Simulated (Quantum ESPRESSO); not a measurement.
Field gradients of Ca2AsI from the PAW reconstruction of the field gradient on a scalar-relativistic PBE ground state (a modified build of Quantum ESPRESSO, JTH datasets). The input of pw.x:

```
&CONTROL
  calculation = 'scf'
  prefix = 'x'
  pseudo_dir = './pseudo'
  outdir = './out'
  tprnfor = .true.
/
&SYSTEM
  ibrav = 0
  nat = 4
  ntyp = 3
  ecutwfc = 40
  ecutrho = 160
  occupations = 'fixed'
  nbnd = 25
/
&ELECTRONS
  conv_thr = 1e-11
/
ATOMIC_SPECIES
Ca 40.078 Ca.GGA_PBE-JTH.UPF
As 74.922 As.GGA_PBE-JTH.UPF
I 126.904 I.GGA_PBE-JTH.UPF
CELL_PARAMETERS angstrom
    2.198249851100     1.269160143279     7.450847000000
   -2.198249851100     1.269160143279     7.450847000000
    0.000000000000    -2.538320286558     7.450847000000
ATOMIC_POSITIONS crystal
Ca     0.231282000000     0.231282000000     0.231282000000
Ca     0.768718000000     0.768718000000     0.768718000000
As     0.500000000000     0.500000000000     0.500000000000
I      0.000000000000     0.000000000000     0.000000000000
K_POINTS automatic
6 6 6 0 0 0
```
The cell comes from the Materials Project (a computed structure). It is Ca2AsI in R-3m; whether this form has been observed was not checked. Stability against distortions was not tested.

Vzz is the sum of three terms, each taken along its main axis: the smooth valence density, the ions (nucleus and frozen core) with the augmentation charges of all other spheres, and the all-electron minus smooth density in the atom's own sphere. The split hangs on the datasets.  Cores are frozen. Against all-electron runs on small test molecules, this scheme's |Vzz| missed by −8 % on As. Ca, I had no test against all-electron runs. Spin–orbit coupling is left out, a limit on I.

| site | smooth valence density | ions and other spheres | own sphere | Vzz (a.u.) |
|---|---|---|---|---|
| Ca (atoms 1, 2) | 0.016 | -0.015 | ? | ? |
| As (atom 3) | 0.107 | -0.101 | ? | ? |
| I (atom 4) | -0.066 | 0.070 | ? | ? |

Problem. Fill in the missing entries.

Solution. 
- Ca (atoms 1, 2), own sphere: 0.171
- Ca (atoms 1, 2), Vzz (a.u.): 0.172
- As (atom 3), own sphere: 0.234
- As (atom 3), Vzz (a.u.): 0.240
- I (atom 4), own sphere: 0.336
- I (atom 4), Vzz (a.u.): 0.340
